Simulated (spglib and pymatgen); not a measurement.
```
CELL_PARAMETERS angstrom
      1.94876   -13.74137     0.00000
      1.94876    13.74137     0.00000
      0.00000     0.00000     3.88625
ATOMIC_POSITIONS crystal
  Ba 0.63564 0.36436 0.50000
  Ba 0.36436 0.63564 0.50000
  Dy 0.50000 0.50000 0.50000
  Cu 0.06124 0.93876 0.00000
  Cu 0.93876 0.06124 0.00000
  Cu 0.21263 0.78737 0.00000
  Cu 0.78737 0.21263 0.00000
  O  0.71846 0.28154 0.00000
  O  0.28154 0.71846 0.00000
  O  0.55187 0.44813 0.00000
  O  0.44813 0.55187 0.00000
  O  0.05204 0.94796 0.50000
  O  0.94796 0.05204 0.50000
  O  0.14533 0.85467 0.00000
  O  0.85467 0.14533 0.00000
```

Problem. Convert this structure to an XYZ file.

Solution. 
```xyz
15
Lattice="1.9488 -13.7414 0.0000 1.9488 13.7414 0.0000 0.0000 0.0000 3.8862" Properties=species:S:1:pos:R:3 pbc="T T T"
Ba     1.9488    -3.7278     1.9431
Ba     1.9488     3.7278     1.9431
Dy     1.9488     0.0000     1.9431
Cu     1.9488    12.0583     0.0000
Cu     1.9488   -12.0583     0.0000
Cu     1.9488     7.8977     0.0000
Cu     1.9488    -7.8977     0.0000
O      1.9488    -6.0039     0.0000
O      1.9488     6.0039     0.0000
O      1.9488    -1.4255     0.0000
O      1.9488     1.4255     0.0000
O      1.9488    12.3112     1.9431
O      1.9488   -12.3112     1.9431
O      1.9488     9.7473     0.0000
O      1.9488    -9.7473     0.0000
```

Coordinates from mp-6691 of the Materials Project (computed, not measured). Analysis: spglib and pymatgen, 0.01 Å.
